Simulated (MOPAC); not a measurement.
Input for MOPAC: PM3 on CH3Cl (SMILES CCl).

```
PM3 1SCF PRECISE CHARGE=0 THREADS=1
CH3Cl

C      0.22277978 1    -0.56190962 1    -0.47450080 1
Cl     1.74970957 1    -0.02133367 1     0.29826443 1
H     -0.60798262 1    -0.14350158 1     0.08532873 1
H      0.21503908 1    -0.20441436 1    -1.49965319 1
H      0.19243453 1    -1.64683133 1    -0.44671035 1
```

Output:

```
*******************************************************************************
 **                                                                           **
 **                              MOPAC v23.2.5                                **
 **                                                                           **
 *******************************************************************************
 ** MOPAC's Digital Object Identifier: https://doi.org/10.5281/zenodo.6511958 **
 **                                                                           **
 ** Please cite the open-source release paper for use of this MOPAC version:  **
 ** J. E. Moussa and J. J. P. Stewart (2026)                                  **
 ** MOPAC: An open-source semiempirical molecular orbital program             **
 ** J. Open Source Softw., 11(119), 8025, https://doi.org/10.21105/joss.08025 **
 *******************************************************************************

                              PM3 CALCULATION RESULTS

 *******************************************************************************
 *  PM3        - The PM3 Hamiltonian to be used
 *
 *
 *
 *                 CHARGE ON SYSTEM = 0
 *
 *
 *
 *  PRECISE    - TIGHTER CRITERIA TO BE USED
 *  1SCF       - DO 1 SCF AND THEN STOP
 *  THREADS=1  - MULTI-THREADING NOT USED
 *  T=         - A TIME OF 172800.0 SECONDS REQUESTED
 *  DUMP=N     - RESTART FILE WRITTEN EVERY 7200.0 SECONDS REQUESTED
 *******************************************************************************
PM3 1SCF PRECISE CHARGE=0 THREADS=1
 CH3Cl

   ATOM   CHEMICAL          X               Y               Z
  NUMBER   SYMBOL      (ANGSTROMS)     (ANGSTROMS)     (ANGSTROMS)

     1       C          0.22277978  *  -0.56190962  *  -0.47450080  *
     2      Cl          1.74970957  *  -0.02133367  *   0.29826443  *
     3       H         -0.60798262  *  -0.14350158  *   0.08532873  *
     4       H          0.21503908  *  -0.20441436  *  -1.49965319  *
     5       H          0.19243453  *  -1.64683133  *  -0.44671035  *



          CARTESIAN COORDINATES

    NO.       ATOM           X           Y           Z

     1         C          0.2228     -0.5619     -0.4745
     2        Cl          1.7497     -0.0213      0.2983
     3         H         -0.6080     -0.1435      0.0853
     4         H          0.2150     -0.2044     -1.4997
     5         H          0.1924     -1.6468     -0.4467

  H: (PM3): J. J. P. STEWART, J. COMP. CHEM. 10, 209 (1989).
  C: (PM3): J. J. P. STEWART, J. COMP. CHEM. 10, 209 (1989).
 Cl: (PM3): J. J. P. STEWART, J. COMP. CHEM. 10, 209 (1989).

           Empirical Formula: C H3 Cl  =     5 atoms



      MOLECULAR POINT GROUP   :   C3v


      RHF CALCULATION, NO. OF DOUBLY OCCUPIED LEVELS = 7


 -------------------------------------------------------------------------------
 PM3 1SCF PRECISE CHARGE=0 THREADS=1
 CH3Cl



     1SCF WAS SPECIFIED, SO BFGS WAS NOT USED
     SCF FIELD WAS ACHIEVED


                              PM3 CALCULATION
                                                       MOPAC v23.2.5 Linux




          FINAL HEAT OF FORMATION =        -14.40094 KCAL/MOL =     -60.25354 KJ/MOL


          COSMO AREA              =         77.51 SQUARE ANGSTROMS
          COSMO VOLUME            =         59.84 CUBIC ANGSTROMS

          IONIZATION POTENTIAL    =         10.515127 EV
          HOMO LUMO ENERGIES (EV) =        -10.515  1.170
          NO. OF FILLED LEVELS    =          7
          MOLECULAR WEIGHT        =         50.4877         POINT GROUP:  C3v

          MOLECULAR DIMENSIONS (Angstroms)

            Atom       Atom       Distance
            H     5   Cl     2     2.37115
            H     4    H     3     1.78696
            H     4   Cl     2     1.39149


          SCF CALCULATIONS        =          1





   ATOM   CHEMICAL          X               Y               Z
  NUMBER   SYMBOL      (ANGSTROMS)     (ANGSTROMS)     (ANGSTROMS)

     1       C          0.22277978  *  -0.56190962  *  -0.47450080  *
     2      Cl          1.74970957  *  -0.02133367  *   0.29826443  *
     3       H         -0.60798262  *  -0.14350158  *   0.08532873  *
     4       H          0.21503908  *  -0.20441436  *  -1.49965319  *
     5       H          0.19243453  *  -1.64683133  *  -0.44671035  *

                             CARTESIAN COORDINATES

   1    C        0.222779780    -0.561909620    -0.474500800
   2   Cl        1.749709570    -0.021333670     0.298264430
   3    H       -0.607982620    -0.143501580     0.085328730
   4    H        0.215039080    -0.204414360    -1.499653190
   5    H        0.192434530    -1.646831330    -0.446710350


           Empirical Formula: C H3 Cl  =     5 atoms



      MOLECULAR POINT GROUP   :   C3v


                  EIGENVALUES
 -55.15858 -27.99200 -14.89555 -14.88475 -13.65373 -10.51571 -10.51513   1.17039
   3.56874   3.81849   3.82425


              NET ATOMIC CHARGES AND DIPOLE CONTRIBUTIONS

  ATOM NO.   TYPE          CHARGE      No. of ELECS.   s-Pop       p-Pop
    1          C          -0.069522        4.0695     1.16346     2.90606
    2         Cl          -0.082375        7.0824     1.98301     5.09937
    3          H           0.050577        0.9494     0.94942
    4          H           0.050826        0.9492     0.94917
    5          H           0.050494        0.9495     0.94951
 DIPOLE           X         Y         Z       TOTAL
 POINT-CHG.    -0.815    -0.288    -0.413     0.958
 HYBRID        -0.438    -0.156    -0.221     0.515
 SUM           -1.254    -0.444    -0.634     1.473


          ATOMIC ORBITAL ELECTRON POPULATIONS

     Atom    s        px        py        pz
    1  C   1.16346   0.90953   1.00554   0.99099
    2 Cl   1.98301   1.35207   1.91581   1.83149
    3  H   0.94942
    4  H   0.94917
    5  H   0.94951

 **********************
 *                    *
 * JOB ENDED NORMALLY *
 *                    *
 **********************




 == MOPAC DONE ==
```

The run finished.

Cost: around 0.03 core-seconds (rough).
